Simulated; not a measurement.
We look at the energy of the reaction between neutral defects in AlN (wurtzite, P6₃mc). Reaction: cell B + Al (fcc) → cell A. The sign is products less reactants.

Cell A: a supercell of 72 sites of AlN (wurtzite, P6₃mc) with Zr off the lattice sites (6 N at 2.31–2.56 Å and 6 Al at 2.49–2.62 Å); spin state with PBE: run without spin, k-point mesh 3×3×2.
```
CELL_PARAMETERS angstrom
      9.39063     0.00000     0.00000
     -4.69532     8.13253     0.00000
      0.00000     0.00000    10.03608
ATOMIC_POSITIONS crystal
  Al 0.21945 0.10557 0.24449
  Al 0.10266 0.21800 0.47950
  N  0.21953 0.10572 0.44435
  N  0.10368 0.21851 0.21370
  Al 0.21534 0.09734 0.68545
  Al 0.09958 0.21646 0.02352
  N  0.22330 0.11328 0.98874
  N  0.10334 0.21833 0.66966
  Al 0.21945 0.44722 0.24449
  Al 0.10619 0.56048 0.48935
  N  0.21953 0.44714 0.44435
  N  0.10782 0.55884 0.19660
  Al 0.21534 0.45133 0.68545
  Al 0.11109 0.55558 0.00499
  N  0.22330 0.44336 0.98874
  N  0.10428 0.56239 0.68020
  Al 0.22430 0.77882 0.24901
  Al 0.10619 0.87904 0.48935
  N  0.22726 0.78029 0.43736
  N  0.10782 0.88231 0.19660
  Al 0.22140 0.77737 0.75067
  Al 0.11109 0.88884 0.00499
  N  0.22021 0.77677 0.94039
  N  0.10428 0.87523 0.68020
  Al 0.55991 0.10675 0.25343
  Al 0.44867 0.21800 0.47950
  N  0.56035 0.10631 0.44066
  N  0.44816 0.21851 0.21370
  Al 0.55377 0.11290 0.75134
  Al 0.45021 0.21646 0.02352
  N  0.55519 0.11148 0.94194
  N  0.44833 0.21833 0.66966
  Al 0.56110 0.44722 0.24449
  Al 0.44867 0.56401 0.47950
  N  0.56094 0.44714 0.44435
  N  0.44816 0.56298 0.21370
  Al 0.56933 0.45133 0.68545
  Al 0.45021 0.56708 0.02352
  N  0.55339 0.44336 0.98874
  N  0.44833 0.56333 0.66966
  Al 0.55991 0.78649 0.25343
  Al 0.44546 0.88939 0.50438
  N  0.56035 0.78737 0.44066
  N  0.44486 0.88910 0.18813
  Al 0.55377 0.77420 0.75134
  Al 0.44340 0.88837 0.99788
  N  0.55519 0.77704 0.94194
  N  0.44397 0.88865 0.69432
  Al 0.88018 0.10675 0.25343
  Al 0.77727 0.22121 0.50438
  N  0.87929 0.10631 0.44066
  N  0.77757 0.22180 0.18813
  Al 0.89246 0.11290 0.75134
  Al 0.77830 0.22326 0.99788
  N  0.88963 0.11148 0.94194
  N  0.77802 0.22270 0.69432
  Al 0.88785 0.44237 0.24901
  Al 0.78762 0.56048 0.48935
  N  0.88637 0.43941 0.43736
  N  0.78435 0.55884 0.19660
  Al 0.88930 0.44526 0.75067
  Al 0.77782 0.55558 0.00499
  N  0.88989 0.44646 0.94039
  N  0.79144 0.56239 0.68020
  Al 0.88785 0.77882 0.24901
  Al 0.77727 0.88939 0.50438
  N  0.88637 0.78029 0.43736
  N  0.77757 0.88910 0.18813
  Al 0.88930 0.77737 0.75067
  Al 0.77830 0.88837 0.99788
  N  0.88989 0.77677 0.94039
  N  0.77802 0.88865 0.69432
  Zr 0.33333 0.33333 0.84322
```

Cell B: a supercell of 72 sites of AlN (wurtzite, P6₃mc) with Zr on an Al site (4 N at 2.05–2.21 Å); partly filled levels (a metallic host or states in the gap) with PBE; an odd number of electrons; spin state with PBE: net moment 1.0 μB a cell, k-point mesh 3×3×2.
```
CELL_PARAMETERS angstrom
      9.39063     0.00000     0.00000
     -4.69532     8.13253     0.00000
      0.00000     0.00000    10.03608
ATOMIC_POSITIONS crystal
  Al 0.22150 0.11092 0.24986
  Al 0.10621 0.21956 0.50170
  N  0.22128 0.11140 0.44126
  N  0.10976 0.22015 0.18935
  Al 0.22170 0.11114 0.74982
  Al 0.11018 0.22132 0.99971
  N  0.22130 0.11053 0.94000
  N  0.11092 0.22269 0.69194
  Al 0.21462 0.44094 0.24729
  Al 0.10615 0.55400 0.50171
  N  0.19862 0.43298 0.43587
  N  0.10973 0.55693 0.18933
  Al 0.22226 0.44479 0.75212
  Al 0.11018 0.55620 0.99969
  N  0.22137 0.44437 0.94419
  N  0.11091 0.55555 0.69196
  Al 0.22148 0.77795 0.24985
  Al 0.10946 0.88842 0.49962
  N  0.22124 0.77726 0.44126
  N  0.11030 0.88882 0.19108
  Al 0.22169 0.77787 0.74983
  Al 0.11066 0.88899 0.00021
  N  0.22129 0.77809 0.94000
  N  0.11075 0.88904 0.68994
  Al 0.55471 0.11105 0.25008
  Al 0.44325 0.21627 0.50117
  N  0.55511 0.11127 0.44045
  N  0.44228 0.21900 0.18805
  Al 0.55631 0.11180 0.74996
  Al 0.44310 0.22029 0.99882
  N  0.55612 0.11173 0.93981
  N  0.44463 0.22297 0.69156
  Al 0.55909 0.44019 0.24320
  Zr 0.45460 0.56079 0.48105
  N  0.56628 0.42842 0.43172
  N  0.44411 0.55571 0.19925
  Al 0.55642 0.44574 0.75337
  Al 0.44381 0.55558 0.00191
  N  0.55537 0.44411 0.94464
  N  0.44450 0.55588 0.70147
  Al 0.55910 0.78621 0.24318
  Al 0.44320 0.89432 0.50119
  N  0.56621 0.80510 0.43168
  N  0.44225 0.89062 0.18802
  Al 0.55640 0.77796 0.75334
  Al 0.44308 0.89013 0.99880
  N  0.55535 0.77858 0.94463
  N  0.44461 0.88894 0.69156
  Al 0.88877 0.11102 0.25062
  Al 0.77786 0.22263 0.49918
  N  0.88799 0.11042 0.44078
  N  0.77737 0.22236 0.19159
  Al 0.88884 0.11241 0.75070
  Al 0.77758 0.22246 0.00071
  N  0.88856 0.11206 0.94064
  N  0.77767 0.22250 0.69005
  Al 0.88874 0.44507 0.25063
  Al 0.78011 0.55502 0.50238
  N  0.88796 0.44490 0.44080
  N  0.78014 0.55685 0.18824
  Al 0.88884 0.44375 0.75071
  Al 0.77928 0.55638 0.99893
  N  0.88856 0.44383 0.94065
  N  0.77821 0.55516 0.69270
  Al 0.88789 0.77762 0.24963
  Al 0.78007 0.89236 0.50239
  N  0.88656 0.77695 0.44067
  N  0.78016 0.89061 0.18825
  Al 0.88871 0.77801 0.75005
  Al 0.77926 0.89021 0.99894
  N  0.88916 0.77823 0.94009
  N  0.77821 0.89035 0.69269
```

Reference: Al (fcc, Fm-3m), 1 atom in the cell, k-point mesh 26×26×26 on the run's own vectors. Conventional cell: a = b = c = 4.0416 Å, α = β = γ = 90.00°.

Plane-wave PAW calculations with the program, its default PAW set, cutoff 420 eV. The structures are at rest with PBE, within the held lattices; other levels are single points on them. HSE06 runs on coarser k-point meshes, mended by the PBE difference between the two meshes. Some cells are metallic or hold partly filled levels, where a hybrid on a coarse mesh is less sure. Neutral cells; Fermi-Dirac smearing of at most 0.10 eV in the solids, energies taken to zero width. The lattices are those relaxed with PBE, so at other levels the solids can be strained, which adds to the spread. Larger cells are relaxed from a start prepared with the learned potential CHGNet, on a coarser mesh till forces fall under 0.03 eV/Å, which some starts already meet. A dispersion term (D3(BJ), or D4 for r2SCAN) was computed beside these levels and is taken off wherever the name lacks it. Static lattices, no vibrational contributions. No structure search was made; lower ones may exist. Spin states are those reached from the starting moments, not proven ground states. Values are for these cell sizes. Cell A has symmetry P3m1 within 0.02 Å and got no random move, so less symmetric positions, which may lie lower, weren't tried.

**Question.** Predict the value from PBE.

**Answer.** 8.31 eV, for cell B + Al (fcc) → cell A.

**Question.** How does the value move with the functional?

**Answer.** 
```csv
Functional,value (eV),less PBE
HSE06,8.37,0.06
```

The levels shown span 0.06 eV, from PBE (8.31) to HSE06 (8.37).
